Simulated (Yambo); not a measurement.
Absorption of K2HgO2 (space group I4/mmm, No. 139) with and without the electron-hole interaction (Yambo, PBEsol bands; 6×6×6 mesh, 6 valence and 5 conduction bands, static screening with 63 bands and a 3 Ry block, scissor 1.96 eV, Tamm-Dancoff; field along x). Axes are Cartesian, with cell vectors (Å) (-1.95, 1.95, 7.00), (1.95, -1.95, 7.00), (1.95, 1.95, -7.00).

```csv
E (eV),"Im ε, BSE","Im ε, independent quasiparticles"
1.85,0.04,0.02
1.95,0.04,0.02
2.05,0.04,0.02
2.15,0.05,0.02
2.25,0.05,0.02
2.35,0.06,0.02
2.45,0.06,0.02
2.55,0.07,0.02
2.65,0.08,0.02
2.75,0.09,0.02
2.85,0.11,0.02
2.95,0.13,0.03
3.05,0.16,0.03
3.15,0.21,0.03
3.25,0.29,0.03
3.35,0.42,0.03
3.45,0.66,0.04
3.55,1.19,0.04
3.65,2.19,0.04
3.75,2.65,0.04
3.85,1.67,0.05
3.95,0.94,0.05
4.05,0.60,0.06
4.15,0.45,0.07
4.25,0.37,0.09
4.35,0.34,0.10
4.45,0.32,0.11
4.55,0.32,0.14
4.65,0.34,0.18
4.75,0.40,0.23
4.85,0.46,0.29
4.95,0.50,0.38
5.05,0.55,0.49
5.15,0.61,0.61
5.25,0.71,0.70
5.35,0.87,0.85
5.45,1.08,1.01
5.55,1.32,0.98
5.65,1.66,0.93
5.75,2.28,0.95
5.85,2.82,1.02
5.95,3.93,1.16
6.05,5.91,1.23
6.15,6.81,1.18
6.25,6.11,1.07
6.35,6.90,0.88
6.45,5.92,0.74
6.55,3.62,0.76
6.65,2.28,0.97
6.75,1.82,1.24
6.85,1.75,1.30
6.95,1.74,1.35
7.05,1.46,1.51
7.15,1.09,1.66
7.25,0.98,1.87
7.35,0.99,2.33
7.45,1.18,3.30
7.55,1.24,4.38
7.65,1.09,4.61
7.75,0.93,4.50
7.85,0.80,3.85
7.95,0.74,3.38
8.05,0.67,3.05
8.15,0.71,3.00
8.25,0.71,3.03
8.35,0.81,3.15
8.45,0.98,2.99
8.55,1.00,2.25
8.65,1.01,1.76
8.75,0.85,1.56
```

The scissor comes from a G0W0 run whose convergence isn't established. Broadening 0.15 eV. The band window holds all transitions up to 8.9 eV. Fine structure above the onset can come from the mesh.

Spin-orbit coupling is left out, which matters for elements this heavy: edges can move by tenths of an eV.

Geometry of the Materials Project entry, not relaxed at this level; primitive cell a = b = c = 7.5259 Å, α = β = 149.92°, γ = 43.06°.
